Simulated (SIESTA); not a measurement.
# Worked example: self-consistent single point of Cr2Ni (P1, 6 atoms in the cell) in SIESTA

Level of theory: GGA PBEsol, numerical atomic orbitals DZP, PseudoDojo PBEsol standard norm-conserving potentials (rewritten from UPF to PSML) in SIESTA.

Input as run:

```
# files in the folder: Cr.psml Ni.psml (PseudoDojo PBEsol standard)
SystemName  Cr2Ni
SystemLabel Cr2Ni

NumberOfAtoms                6
NumberOfSpecies              2
%block ChemicalSpeciesLabel
  1 24 Cr
  2 28 Ni
%endblock ChemicalSpeciesLabel
LatticeConstant              1.0 Ang
%block LatticeVectors
     0.000000000    3.281510000    3.281510000
     3.281510000    0.000000000    3.281510000
     3.281510000    3.281510000    0.000000000
%endblock LatticeVectors
AtomicCoordinatesFormat      Ang
%block AtomicCoordinatesAndAtomicSpecies
     2.528623316    2.559853447    0.860671161  1
     2.482609983    0.808121060    2.402754437  1
     0.764611519    0.830632219    0.832509242  1
     0.813092548    2.415982204    2.442798704  1
     4.909933085    4.857192657    4.965895957  2
     3.267921267    3.295016695    3.262165499  2
%endblock AtomicCoordinatesAndAtomicSpecies

XC.functional                GGA
XC.authors                   PBEsol
PAO.BasisSize                DZP
PAO.EnergyShift              0.01 Ry
MeshCutoff                   400 Ry
%block kgrid.MonkhorstPack
    5   0   0  0.0
    0   5   0  0.0
    0   0   5  0.0
%endblock kgrid.MonkhorstPack
OccupationFunction           MP
OccupationMPOrder            0
ElectronicTemperature        1160.45 K

MaxSCFIterations             150
SCF.Mixer.Method             Pulay
SCF.Mixer.Weight             0.1
SCF.Mixer.History            6
SCF.DM.Tolerance             1.0E-04
Diag.ParallelOverK           true
WriteForces                  true
```

Output, abridged:

```
reinit: Reading from file input.fdf

reinit: System Name: Cr2Ni
reinit: System Label: Cr2Ni

coor:   Atomic-coordinates input format  =     Cartesian coordinates
coor:                                          (in Angstroms)

siesta: Atomic coordinates (Bohr) and species
siesta:      4.77841   4.83742   1.62643  1        1
siesta:      4.69145   1.52713   4.54055  1        2
siesta:      1.44491   1.56967   1.57321  1        3
siesta:      1.53652   4.56554   4.61622  1        4
siesta:      9.27843   9.17876   9.38418  2        5
siesta:      6.17548   6.22668   6.16460  2        6

siesta: System type = bulk

initatomlists: Number of atoms, orbitals, and projectors:      6   114   108

siesta: ******************** Simulation parameters ****************************
redata: Spin configuration                          = none
redata: Time-Reversal Symmetry                      = T
redata: Number of Atomic Species                    =        2
redata: Mesh Cutoff                                 =   400.0000 Ry
redata: Net charge of the system                    =     0.0000 |e|
redata: Min. number of SCF Iter                     =        0
redata: Max. number of SCF Iter                     =      150
redata: SCF convergence failure will abort job
redata: SCF mix quantity                            = Hamiltonian
redata: Mix DM or H after convergence               =   F
redata: Recompute H after scf cycle                 =   F
redata: Mix DM in first SCF step                    =   T
redata: No kicks to SCF
redata: DM Mixing Weight for Kicks                  =     0.5000
redata: Require Harris convergence for SCF          =   F
redata: Harris energy tolerance for SCF             =     0.000100 eV
redata: Require DM convergence for SCF              =   T
redata: DM tolerance for SCF                        =     0.000100
redata: Require EDM convergence for SCF             =   F
redata: EDM tolerance for SCF                       =     0.001000 eV
redata: Require H convergence for SCF               =   T
redata: Hamiltonian tolerance for SCF               =     0.001000 eV
redata: Require (free) Energy convergence for SCF   =   F
redata: (free) Energy tolerance for SCF             =     0.000100 eV
redata: Using DFT-D3 dispersion                     =   F
redata: Using Saved Data (generic)                  =   F
redata: Method of Calculation                       = Diagonalization
redata: Electronic Temperature                      =  1160.4500 K
redata: Number of TDED substeps                     =        3
redata: Dynamics option                             = Single-point calculation
redata: Save all siesta data in one NC              =   F
redata: ***********************************************************************

%block SCF.Mixers
  Pulay
%endblock SCF.Mixers

%block SCF.Mixer.Pulay
  # Mixing method
  method pulay
  variant stable

  # Mixing options
  weight 0.1000
  weight.linear 0.1000
  history 6
%endblock SCF.Mixer.Pulay

DM_history_depth set to one: no extrapolation allowed by default for geometry relaxation
Size of DM history Fstack: 1
Total number of electrons:    92.000000
Total ionic charge:    92.000000

* ProcessorY, Blocksize:    1  64

* Orbital distribution balance (max,min):   114   114

 Kpoints in:           75 . Kpoints trimmed:           63

siesta: k-grid: Number of k-points = 63
siesta: k-points from Monkhorst-Pack grid
siesta: k-cutoff (effective) =    11.602 Ang
siesta: k-point supercell and displacements
siesta: k-grid:     5     0     0      0.000
siesta: k-grid:     0     5     0      0.000
siesta: k-grid:     0     0     5      0.000

diag: Algorithm                                     = D&C
diag: Parallel over k                               =   F
diag: Use parallel 2D distribution                  =   F
diag: Parallel block-size                           = 64
diag: Parallel distribution                         =     1 x     1
diag: Used triangular part                          = Lower
diag: Absolute tolerance                            =  0.100E-15
diag: Orthogonalization factor                      =  0.100E-05
diag: Memory factor                                 =  1.0000

superc: Internal auxiliary supercell:     5 x     5 x     5  =     125
superc: Number of atoms, orbitals, and projectors:    750  14250  13500

                        Single-point calculation

superc: Internal auxiliary supercell:     5 x     5 x     5  =     125
superc: Number of atoms, orbitals, and projectors:    750  14250  13500

outcell: Unit cell vectors (Ang):
        0.000000    3.281510    3.281510
        3.281510    0.000000    3.281510
        3.281510    3.281510    0.000000

outcell: Cell vector modules (Ang)   :    4.640756    4.640756    4.640756
outcell: Cell angles (23,13,12) (deg):     60.0000     60.0000     60.0000
outcell: Cell volume (Ang**3)        :     70.6726
new_DM -- step:     1
Initializing Density Matrix...

Attempting to read DM from file... Failed...
DM filled with atomic data:

InitMesh: MESH = 48 x 48 x 48 = 110592
InitMesh: Mesh cutoff (required, used) =   400.000   443.505 Ry

stepf: Methfessel-Paxton step function
       Using Hermite-Gauss polynomials of order  0

        iscf     Eharris(eV)        E_KS(eV)     FreeEng(eV)     dDmax    Ef(eV) dHmax(eV)
   scf:    1   -18663.319859   -18757.550583   -18757.575193  1.008430 -0.373346 19.189308
   scf:    2   -18784.363259   -18775.781141   -18775.818538  0.300343 -1.076223 12.651349
   scf:    3   -18791.012011   -18784.517224   -18784.550362  0.247507 -1.827121  8.936730
   scf:    4   -18794.060853   -18792.736279   -18792.772344  0.433118 -3.533225  2.979768
   scf:    5   -18793.241352   -18793.141114   -18793.174870  0.028062 -3.507945  0.496098
   scf:    6   -18791.284855   -18792.567883   -18792.597615  0.047340 -3.452220  2.978050
   [... 6 lines left out ...]
   scf:   13   -18793.214563   -18793.214563   -18793.247944  0.000426 -3.561194  0.009257
   scf:   14   -18793.214565   -18793.214566   -18793.247949  0.000295 -3.562035  0.006262
   scf:   15   -18793.214568   -18793.214568   -18793.247950  0.000437 -3.563024  0.002235
   scf:   16   -18793.214568   -18793.214569   -18793.247952  0.000125 -3.563243  0.001086
   scf:   17   -18793.214571   -18793.214570   -18793.247953  0.000062 -3.563319  0.000891

SCF Convergence by DM+H criterion
max |DM_out - DM_in|         :     0.0000624346
max |H_out - H_in|      (eV) :     0.0008905286
SCF cycle converged after 17 iterations

Using DM_out to compute the final energy and forces

siesta: E_KS(eV) =           -18793.2146

siesta: E_KS - E_eggbox =    -18793.2146

siesta: Atomic forces (eV/Ang):
     1   -0.987349   -1.047066   -0.273425
     2   -0.266431    0.055493    0.233729
     3    1.012312    0.428402   -0.486982
     4    0.194429    0.316251    0.452640
     5   -0.018540    0.308576   -0.137501
     6    0.048867   -0.053172    0.178193
   Tot   -0.016712    0.008484   -0.033346
   Max    1.047066
   Res    0.483865    sqrt( Sum f_i^2 / 3N )
   Max    1.047066    constrained

Stress tensor Voigt[x,y,z,yz,xz,xy] (kbar):      122.44      119.12      119.64       -2.71        3.71      -11.78
(Free)E + p*V (eV/cell)   -18798.5588
Target enthalpy (eV/cell)   -18793.2480

siesta: Program's energy decomposition (eV):
siesta: Ebs     =     -3207.103653
siesta: Eions   =     24639.345358
siesta: Ena     =      1880.000825
siesta: Ekin    =      8475.378646
siesta: Enl     =     -2154.021496
siesta: Eso     =         0.000000
siesta: Edftu   =         0.000000
siesta: DEna    =       210.511936
siesta: DUscf   =         9.961849
siesta: DUext   =         0.000000
siesta: Ex      =     -2417.447771
siesta: Ec      =      -158.253201
siesta: Exc     =     -2575.700972
siesta: Eharris =    -18793.214571
siesta: Etot    =    -18793.214570
siesta: FreeEng =    -18793.247953

siesta: Atomic forces (eV/Ang):
siesta:      1   -0.987349   -1.047066   -0.273425
siesta:      2   -0.266431    0.055493    0.233729
siesta:      3    1.012312    0.428402   -0.486982
siesta:      4    0.194429    0.316251    0.452640
siesta:      5   -0.018540    0.308576   -0.137501
siesta:      6    0.048867   -0.053172    0.178193
siesta: ----------------------------------------
siesta:    Tot   -0.016712    0.008484   -0.033346

siesta: Stress tensor (static) (eV/Ang**3):
siesta:     0.076420   -0.007353    0.002315
siesta:    -0.007354    0.074352   -0.001692
siesta:     0.002315   -0.001692    0.074671

siesta: Cell volume =         70.672620 Ang**3

siesta: Pressure (static):
siesta:                Solid            Molecule  Units
siesta:          -0.00081846         -0.00075055  Ry/Bohr**3
siesta:          -0.07514771         -0.06891274  eV/Ang**3
siesta:        -120.39991233       -110.41037606  kBar
```

The run converged in 17 iterations.

The starting cell comes from a database of computed structures (which also holds hypothetical and non-ambient phases and stackings), without a prior relaxation at this level. Its atoms were displaced at random from the sites of space group no. 227. Spin polarisation is off. Values carry the incompleteness of an atom-centred basis. With a pressure of about -12 GPa the cell is away from its equilibrium volume at this level. Forces in this geometry exceed 1 eV/Å.

Cost on one core of a shared machine: roughly 2 min.
